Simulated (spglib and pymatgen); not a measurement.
YTiSi: a form to analyse

```yaml
crystal:
  lattice:
    - [4.01805, 0.00000, 0.00000]
    - [0.00000, 4.01805, 0.00000]
    - [0.00000, 0.00000, 7.68723]
  atoms:
    - { symbol: Y, position: [0.00000, 0.50000, 0.34948] }
    - { symbol: Y, position: [0.50000, 0.00000, 0.65052] }
    - { symbol: Ti, position: [0.00000, 0.00000, 0.00000] }
    - { symbol: Ti, position: [0.50000, 0.50000, 0.00000] }
    - { symbol: Si, position: [0.00000, 0.50000, 0.76544] }
    - { symbol: Si, position: [0.50000, 0.00000, 0.23456] }
```

Problem. Convert this structure to an XYZ file.

Solution. 
```xyz
6
Lattice="4.0180 0.0000 0.0000 0.0000 4.0180 0.0000 0.0000 0.0000 7.6872" Properties=species:S:1:pos:R:3 pbc="T T T"
Y      0.0000     2.0090     2.6865
Y      2.0090     0.0000     5.0007
Ti     0.0000     0.0000     0.0000
Ti     2.0090     2.0090     0.0000
Si     0.0000     2.0090     5.8841
Si     2.0090     0.0000     1.8031
```

Structure: Materials Project mp-22179, relaxed with DFT. By spglib and pymatgen, symprec 0.01 Å.
